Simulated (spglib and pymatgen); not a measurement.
**BaFeCoPbO5: a form to analyse**

The cell below is in an arbitrary setting: basis, origin, orientation and order of atoms are not standard.

```
CELL_PARAMETERS angstrom
     -2.90943    -5.02085   -21.28349
     -0.35692     3.91813    -0.87551
      7.87354     8.90992    18.10874
ATOMIC_POSITIONS crystal
  Ba 0.62928 0.74388 0.24638
  Ba 0.14828 0.22488 0.26538
  Ba 0.64828 0.60128 0.88898
  Ba 0.12928 0.12028 0.86998
  Co 0.12838 0.74738 0.74288
  Co 0.62838 0.11858 0.37168
  Co 0.64918 0.22658 0.76368
  Co 0.14918 0.59778 0.39248
  Fe 0.13938 0.86748 0.12278
  Fe 0.63938 0.97648 0.01378
  Fe 0.63818 0.36868 0.12158
  Fe 0.13818 0.47768 0.01258
  O  0.40788 0.40628 0.58398
  O  0.40498 0.54978 0.44048
  O  0.86968 0.93888 0.55138
  O  0.66038 0.86108 0.12918
  O  0.37258 0.58218 0.90808
  O  0.14938 0.08998 0.40028
  O  0.89568 0.05228 0.43798
  O  0.38188 0.29288 0.69738
  O  0.90788 0.90068 0.08958
  O  0.61718 0.48408 0.00618
  O  0.62818 0.61118 0.37908
  O  0.12818 0.25518 0.73508
  O  0.39568 0.27908 0.21118
  O  0.87258 0.79538 0.69488
  O  0.36968 0.44448 0.04578
  O  0.88188 0.06608 0.92418
  O  0.16038 0.94088 0.04938
  O  0.90498 0.76298 0.22728
  O  0.64938 0.73398 0.75628
  O  0.11718 0.40428 0.08598
  Pb 0.62738 0.50608 0.48418
  Pb 0.15018 0.98328 0.50698
  Pb 0.12738 0.36188 0.62838
  Pb 0.65018 0.83908 0.65118
```

Q: What is the symmetry of this crystal? Give space group, standard cell and sites.

A: Orthorhombic, point group mmm, Pearson symbol oP36; the primitive cell holds 36 atoms. Sites, in one of the equivalent choices of origin:

Space group Pnma (No. 62); a = 5.7966 Å, b = 4.0306 Å, c = 21.2852 Å, α = β = γ = 90.00°

| atom | site | symmetry | x | y | z |
|---|---|---|---|---|---|
| Ba | 4c | .m. | 0.0095 | 0.2500 | 0.8118 |
| Fe | 4c | .m. | 0.4994 | 0.2500 | 0.4455 |
| Co | 4c | .m. | 0.4896 | 0.2500 | 0.1856 |
| Pb | 4c | .m. | 0.0114 | 0.2500 | 0.5721 |
| O | 4c | .m. | 0.0106 | 0.2500 | 0.6780 |
| O | 4c | .m. | 0.2309 | 0.2500 | 0.2528 |
| O | 4c | .m. | 0.2338 | 0.2500 | 0.3934 |
| O | 4c | .m. | 0.2569 | 0.2500 | 0.1134 |
| O | 4c | .m. | 0.0216 | 0.7500 | 0.0399 |

The structure is the DFT-relaxed one (GGA, GGA+U or r2SCAN) of Materials Project entry mp-1201579. Worked out with spglib and pymatgen to 0.01 Å.
